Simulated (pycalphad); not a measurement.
An equivalent pycalphad script:

```python
from pycalphad import Database, equilibrium, calculate, variables as v
import numpy as np
db = Database('COST507.tdb')
comps = ['MG', 'AL', 'LI', 'VA']
phases = ['AL12MG17', 'AL2LI3', 'AL4LI9', 'ALLI', 'ALLIMG_TAU', 'ALMG_BETA', 'ALMG_EPS', 'ALMG_GAMMA', 'BCC_A2', 'FCC_A1', 'HCP_A3', 'LIQUID']
eq = equilibrium(db, comps, phases, {v.X('AL'): 0.0415, v.X('LI'): 0.0041, v.T: np.arange(1050, 349, -20), v.P: 101325, v.N: 1}, output=['HM', 'SM'])
```

CALPHAD calculation (pycalphad, COST 507 light-alloy database (1999)), 1 atm. The database dates from 1999; later assessments differ in places, in temperatures and in the compounds included. Phase fractions are per mole of atoms. Diffusion is slow at the low end, where real alloys seldom reach equilibrium.

Results at three of the temperatures:

```
T = 810.00 K, P = 101325 Pa, N = 1 mol of atoms
G = -35260 J/mol, H = 14533 J/mol, S = 61.47 J/(mol K)  (SER reference)
chemical potentials (J/mol): Mg -34640, Al -45557, Li -75380
phase             fraction      x(Mg)      x(Al)      x(Li)
HCP_A3              1.0000     0.9544     0.0415     0.0041
```

```
T = 670.00 K, P = 101325 Pa, N = 1 mol of atoms
G = -27040 J/mol, H = 10365 J/mol, S = 55.83 J/(mol K)  (SER reference)
chemical potentials (J/mol): Mg -26580, Al -34207, Li -61618
phase             fraction      x(Mg)      x(Al)      x(Li)
HCP_A3              1.0000     0.9544     0.0415     0.0041
```

```
T = 630.00 K, P = 101325 Pa, N = 1 mol of atoms
G = -24842 J/mol, H = 9217 J/mol, S = 54.06 J/(mol K)  (SER reference)
chemical potentials (J/mol): Mg -24428, Al -31114, Li -57837
phase             fraction      x(Mg)      x(Al)      x(Li)
HCP_A3              1.0000     0.9544     0.0415     0.0041
```

Changes of the phase set, refined by bisection:

```
T (K)         phases above                phases below
-----  -------------------  --------------------------
898.6               LIQUID             HCP_A3 + LIQUID
836.4      HCP_A3 + LIQUID                      HCP_A3
518.8               HCP_A3         ALMG_GAMMA + HCP_A3
456.4  ALMG_GAMMA + HCP_A3  ALLI + ALMG_GAMMA + HCP_A3
```

Database names, with the compositions (at.%) that they take in these runs: ALMG_GAMMA: Mg 59 Al 41; ALLI: Al 51 Li 49. HCP_A3 is hcp.
